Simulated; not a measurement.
Br4Ge (SMILES [Br][Ge]([Br])([Br])[Br]), singlet, geometry from GFN2-xTB. Base run: HF/cc-pVDZ.

Here is a job for the program.
Input for the program:
```yaml
crystal:
  periodic: [false, false, false]
  atoms:
    - {symbol: Br, position_ang: [2.02535694, -0.86834349, 0.82053862]}
    - {symbol: Ge, position_ang: [0.00000000, 0.00000000, -0.00000000]}
    - {symbol: Br, position_ang: [-1.12672042, -1.66192741, -1.22387628]}
    - {symbol: Br, position_ang: [-1.34295025, 0.69271028, 1.80166919]}
    - {symbol: Br, position_ang: [0.44431373, 1.83756062, -1.39833153]}
basis:
  gaussian:
    orbitals: cc-pVDZ
hamiltonian:
  xc: hf
```

Each row names what was changed in the base input (with any setting that the change needs).

| change | ΔE vs base (mEh) |
|---|---|
| base | 0.000 |
| lower_state_search = off | 0.000 |
| forces = on | 0.000 |
| accuracy = high | -0.017 |
| point_charge = charge:1.0 position_ang:1.3731, -4.8231, -1.8682 | -5.515 |
| point_charge = charge:0.5 position_ang:-5.1773, -1.0606, 0.8419 | -1.593 |
| fitting.mean_field = def2-universal-JKFIT | ? |
| lower_state_search = full | 0.000 |
| fitting.mean_field = cc-pVTZ-JKFIT | ? |
| point_charge = charge:-1.0 position_ang:4.7184, 2.31, -1.0189 | -2.742 |
| lower_state_search = light | 0.000 |

### Question
Fill in the missing entries.

### Answer

- fitting.mean_field = def2-universal-JKFIT, ΔE vs base (mEh): 0.246
- fitting.mean_field = cc-pVTZ-JKFIT, ΔE vs base (mEh): 0.105
